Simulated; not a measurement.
# Unnamed-code run on the (101) slab of WC (cut from a parent of space group no. 187; 8 atoms in the cell): self-consistent single point

Computed with PBE, harder PAW files (source: dft) (plane waves; the unnamed code).

Input as run:

Input for a build of the unnamed code from before 0.2:
```yaml
# WC
crystal:
  lattice:
    - [2.916590, 0.000000, 0.000000]
    - [-1.458295, 3.800302, 0.000000]
    - [0.000000, 0.000000, 15.976100]
  atoms:
    - { symbol: W, position: [0.231433, 0.128628, 0.313337] }
    - { symbol: W, position: [0.513888, 0.693444, 0.430978] }
    - { symbol: W, position: [0.788967, 0.247713, 0.550937] }
    - { symbol: W, position: [0.084839, 0.799217, 0.667046] }
    - { symbol: C, position: [0.937037, 0.552345, 0.333974] }
    - { symbol: C, position: [0.223071, 0.116239, 0.449785] }
    - { symbol: C, position: [0.505876, 0.675241, 0.566122] }
    - { symbol: C, position: [0.796609, 0.235202, 0.687820] }
basis:
  ecutwfc: 820.0
kpoints:
  mp_grid: { grid: [10, 7, 1] }
hamiltonian:
  xc: pbe
  pseudopotentials: { kind: paw, source: dft }
scf:
  occupations: { method: fermi_dirac, width: 0.136 }
output:
  forces: true
  eigenvalues: true
  stress: true
```

Log, with long lists cut:

```
scf.n_bands auto-derived: 78 (N_el = 128.0; filled up to band 64; 77 by the electrons, moments and atoms)
Pseudopotentials: kind: paw
Pseudopotential: W, paw, valence charge 28
Pseudopotential: C, paw, valence charge 4
Crystal: 8 atoms, lattice volume = 177.078 Å³
Basis set: ecut = 820 eV, 9489 PW (Γ), exchange–correlation on 60×80×300 points (8 copies of the dense FFT grid, shifted against one another)
Bands: 78, of which v1, the nominal top of the filled ones, is band 64 counted from 1 (63 counted from 0)
Symmetry: 1 space group operations
Space group: P1 (ITA 1), of the structure as read, at distance tolerance 5.6e-5 Å
k-points: 36 of 70 (time reversal used)
Initial density: superposition of atomic densities (neutral atoms: chi_scale 0, normalization atom)
Initial wavefunctions: pseudopotential atomic-orbital guess
Eigensolver: davidson
Functional: x = pbe(κ = 0.804, μ = 0.2195149727645171), c = pbe(β = 0.06672455060314922)
SCF iter   1: F=—  HF=-72533.036542 eV  |F-HF|=—  |Δ(HF+E_count)|=         —  Δρ=1.09e-1  dr2=4.94e1  ethr=3.10e-3  ⟨swp⟩=7.2  Hψ=11721  notcnv=0  defer=2
all-band conjugate gradients solve this SCF's bands
preconditioner: auto → LDOS
SCF iter   2: F=—  HF=-72534.385862 eV  |F-HF|=—  |Δ(HF+E_count)|=    1.35e0  Δρ=1.36e-1  dr2=5.14e1  ethr=3.10e-3  ⟨swp⟩=5.6  Hψ=8284  notcnv=0  defer=35
SCF iter   3: F=—  HF=-72524.502311 eV  |F-HF|=—  |Δ(HF+E_count)|=    9.88e0  Δρ=2.44e-2  dr2=1.36e0  ethr=3.10e-3  ⟨swp⟩=5.3  Hψ=7376  notcnv=0  defer=72
SCF iter   4: F=—  HF=-72524.322560 eV  |F-HF|=—  |Δ(HF+E_count)|=   1.80e-1  Δρ=8.94e-3  dr2=2.11e-1  ethr=1.06e-3  ⟨swp⟩=3.7  Hψ=4763  notcnv=0  defer=66
SCF iter   5: F=—  HF=-72524.279468 eV  |F-HF|=—  |Δ(HF+E_count)|=   4.31e-2  Δρ=2.33e-3  dr2=1.22e-2  ethr=1.65e-4  ⟨swp⟩=2.2  Hψ=5088  notcnv=0  defer=70
SCF iter   6: F=—  HF=-72524.278106 eV  |F-HF|=—  |Δ(HF+E_count)|=   1.36e-3  Δρ=6.97e-4  dr2=1.62e-3  ethr=9.51e-6  ⟨swp⟩=2.7  Hψ=4760  notcnv=0  defer=68
SCF iter   7: F=—  HF=-72524.278073 eV  |F-HF|=—  |Δ(HF+E_count)|=   3.35e-5  Δρ=1.88e-4  dr2=1.47e-4  ethr=1.27e-6  ⟨swp⟩=2.5  Hψ=4642  notcnv=0  defer=68
SCF iter   8: F=—  HF=-72524.278095 eV  |F-HF|=—  |Δ(HF+E_count)|=   2.22e-5  Δρ=1.09e-4  dr2=3.97e-5  ethr=1.15e-7  ⟨swp⟩=2.4  Hψ=5089  notcnv=0  defer=68
SCF iter   9: F=—  HF=-72524.278390 eV  |F-HF|=—  |Δ(HF+E_count)|=   2.95e-4  Δρ=4.47e-5  dr2=1.11e-5  ethr=3.10e-8  ⟨swp⟩=2.5  Hψ=5328  notcnv=0  defer=68
SCF iter  10: F=—  HF=-72524.278390 eV  |F-HF|=—  |Δ(HF+E_count)|=   5.18e-7  Δρ=1.15e-5  dr2=4.35e-7  ethr=8.71e-9  ⟨swp⟩=2.0  Hψ=3258  notcnv=0  defer=68
SCF iter  11: F=-72524.278390 eV  HF=-72524.278390 eV  |F-HF|=1.59e-8  |Δ(HF+E_count)|=   1.97e-8  Δρ=3.58e-6  dr2=3.00e-8  ethr=7.81e-11  ⟨swp⟩=17.1  Hψ=16128  notcnv=0
SCF 1 converged in 11 iterations: F = -72524.278390 eV  dr2 = 3.00e-8
SCF converged after 11 iterations
Free energy (F): -72524.278390 eV
Harris-Foulkes:  -72524.278390 eV  (|F-HF|=1.59e-8)
Internal energy: -72524.068440 eV  (E = F + TS)
E sigma→0 (E₀):  -72524.173415 eV
Entropy (-TS):   -0.209949 eV (-26.244 meV/atom)
Fermi energy:    9.328284 eV
--- Per-component energies (eV) ---
  E_band       = -2107.838768
  E_kinetic    = 3473.937539
  E_local      = -140828.352803  (includes V_loc(G=0)·N_el)
  E_nonlocal   = 6720.071715
  E_hartree    = 62897.799463
  E_xc         = -1316.126540
  E_vxc        = -1513.978621  (∫ρ·V_xc dr)
  E_paw        = -30432.500744  (= ΣΔE_a)
  E_vpaw       = 4244.894334  (= ΣTr[D̂ρ^β])
  E_aug_tail   = -0.000018  (compensation charges beyond the density's cutoff)
  E_ewald      = 26961.102948
  E_smearing   = -0.209949  (= −TS)
  E_closure    = -0.000000  (closes the sum)
  Σ components = -72524.278390   (vs F -72524.278390, Δ=0.00e0)
--- Forces (eV/Å), atoms counted from 1 ---
  atom   1  W     -0.13384513     0.29301368     1.55467816
  atom   2  W     -0.17919502    -0.59008357    -0.57824434
  atom   3  W      0.34304596    -0.24176975     0.03755602
  atom   4  W     -0.41567313     1.26204125    -0.05023587
  atom   5  C      0.25921087     0.10418756    -0.54241323
  atom   6  C      0.05183798     0.01886178    -0.60913864
  atom   7  C      0.07755682     0.30905054     0.78985138
  atom   8  C     -0.00293759    -1.15529039    -0.60216281
  max |Σ_I F_I| component: 1.09e-4 eV/Å
--- Stress (GPa, compression-positive) ---
       -3.468538       0.172625      -0.804774
        0.172625     -10.921511      -0.437176
       -0.804774      -0.437177      -2.851848
  P = ⅓ Tr σ = -5.7473 GPa (-57.473 kbar)
  The stress holds the Pulay correction. Without it, at fixed plane waves, as pw.x and ABINIT print it: P = -5.7625 GPa
--- Band table (eV; the first three rows and the last of 36) ---
  k-point 0: bands = ["-64.9584", "-64.8665", "-64.8117", "-64.6764", "-29.4597", "-29.3665", "-29.2999", "-29.1883", "-29.0892", "-28.9176", "-28.8576", "-28.8491", "-28.8098", "-28.7611", "-28.7588", "-28.6566", "-19.2937", "-19.2867", "-19.2533", [...]
  k-point 1: bands = ["-64.9580", "-64.8639", "-64.8135", "-64.6773", "-29.4701", "-29.3981", "-29.2817", "-29.2391", "-29.0479", "-28.9374", "-28.8709", "-28.8267", "-28.8013", "-28.7639", "-28.7495", "-28.6488", "-19.2938", "-19.2868", "-19.2533", [...]
  k-point 2: bands = ["-64.9570", "-64.8573", "-64.8185", "-64.6793", "-29.5022", "-29.4291", "-29.3422", "-29.2166", "-29.0626", "-28.9084", "-28.8922", "-28.8143", "-28.7955", "-28.7672", "-28.7191", "-28.6339", "-19.2941", "-19.2868", "-19.2533", [...]
  k-point 35: bands = ["-64.9304", "-64.8277", "-64.7928", "-64.6529", "-29.4750", "-29.4234", "-29.3828", "-29.3350", "-29.2765", "-29.2165", "-29.1244", "-29.0473", "-28.9325", "-28.8710", "-28.8320", "-28.7412", "-19.2908", "-19.2850", [...]
```

The run converged in 11 iterations.

The starting cell comes from a database of computed structures (which also holds hypothetical and non-ambient phases and stackings), without a prior relaxation at this level. The slab is cut from that crystal, and its faces are unrelaxed. Its atoms were displaced at random. Spin-orbit coupling is off. Spin polarisation is off. Forces in this geometry exceed 1 eV/Å.

Cost on one core of a shared machine: roughly 3 min.
